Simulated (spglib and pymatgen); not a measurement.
Simulated powder pattern, Fe Kα, λ = 1.93735 Å (kinematic, ideal powder, no thermal factors, no anomalous dispersion; the 14 strongest lines at most, above 1 %, up to 2θ = 90°):

```
2θ (°)  I/Imax (%)
------  ----------
31.23          100
38.87           35
38.92           29
39.74           21
41.76           29
42.67           24
48.47           14
50.68           42
50.72           34
51.39           25
53.06           34
53.82           30
58.79           19
65.15           20
```

Problem. To which candidate does the pattern belong?
A) Ho2B6Os, Pbam (No. 55), a = 9.1160 Å, b = 11.4813 Å, c = 3.6408 Å, α = β = γ = 90.00°
B) Lu2B6Os, Pbam (No. 55), a = 9.0329 Å, b = 11.3997 Å, c = 3.5985 Å, α = β = γ = 90.00°
C) LuCo4B, Cmmm (No. 65), a = 5.0215 Å, b = 8.4693 Å, c = 6.7229 Å, α = β = γ = 90.00°
D) LuB2C, P4₂/mbc (No. 135), a = b = 6.6890 Å, c = 7.1391 Å, α = β = γ = 90.00°

Solution. B, Lu2B6Os, Pbam (No. 55), a = 9.0329 Å, b = 11.3997 Å, c = 3.5985 Å, α = β = γ = 90.00°

Other candidates: Ho2B6Os, DFT-relaxed, Materials Project mp-1200778; LuB2C, DFT-relaxed, Materials Project mp-15706; LuCo4B, DFT-relaxed, Materials Project mp-1210782.

Structure: Materials Project mp-1199915, relaxed with DFT. Analysis: spglib and pymatgen, 0.01 Å.
